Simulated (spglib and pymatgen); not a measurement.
**La$_{4}$Ni$_{3}$O$_{10}$: one structure**

Space group I4/mmm (No. 139); a = b = 3.8730 Å, c = 28.0059 Å, α = β = γ = 90.00°

```tsv
atom	site	symmetry	x	y	z
La	4e	4mm	0.0000	0.0000	0.3014
La	4e	4mm	0.0000	0.0000	0.4328
Ni	4e	4mm	0.0000	0.0000	0.1403
Ni	2a	4/mmm	0.0000	0.0000	0.0000
O	4e	4mm	0.0000	0.0000	0.2171
O	8g	2mm.	0.0000	0.5000	0.1398
O	4e	4mm	0.0000	0.0000	0.0686
O	4c	mmm.	0.0000	0.5000	0.0000
```

Compute the powder pattern for Cu Kα radiation (λ = 1.54184 Å).

Simulated powder pattern, Cu Kα, λ = 1.54184 Å (kinematic, ideal powder, no thermal factors, no anomalous dispersion; the 30 strongest lines at most, above 1 %, up to 2θ = 90°):

| 2θ (°) | I/Imax (%) | hkl |
|---|---|---|
| 23.18 | 12 | (101) |
| 24.89 | 3.4 | (103) |
| 25.44 | 9.6 | (008) |
| 28.01 | 3.4 | (105) |
| 32.17 | 100 | (107) |
| 32.70 | 65 | (110) |
| 37.06 | 8.5 | (109) |
| 41.88 | 26 | (118) |
| 42.49 | 3.8 | (1 0 11) |
| 45.33 | 11 | (0 0 14) |
| 46.92 | 37 | (200) |
| 48.35 | 3.7 | (1 0 13) |
| 52.26 | 3.6 | (0 0 16) |
| 52.97 | 3.1 | (211) |
| 54.12 | 5.3 | (208) |
| 54.57 | 7.1 | (1 0 15) |
| 57.01 | 11 | (1 1 14) |
| 58.03 | 37 | (217) |
| 61.25 | 3.7 | (219) |
| 63.03 | 6.0 | (1 1 16) |
| 67.29 | 12 | (2 0 14) |
| 68.53 | 11 | (220) |
| 72.84 | 5.2 | (2 0 16) |
| 74.76 | 6.1 | (2 1 15) |
| 77.73 | 8.0 | (307) |
| 78.02 | 10 | (310) |
| 83.16 | 6.3 | (1 0 23) |
| 83.65 | 6.6 | (318) |
| 83.80 | 2.5 | (1 1 22) |
| 86.04 | 5.9 | (2 2 14) |

Coordinates from mp-19298 of the Materials Project (computed, not measured). By spglib and pymatgen, symprec 0.01 Å.
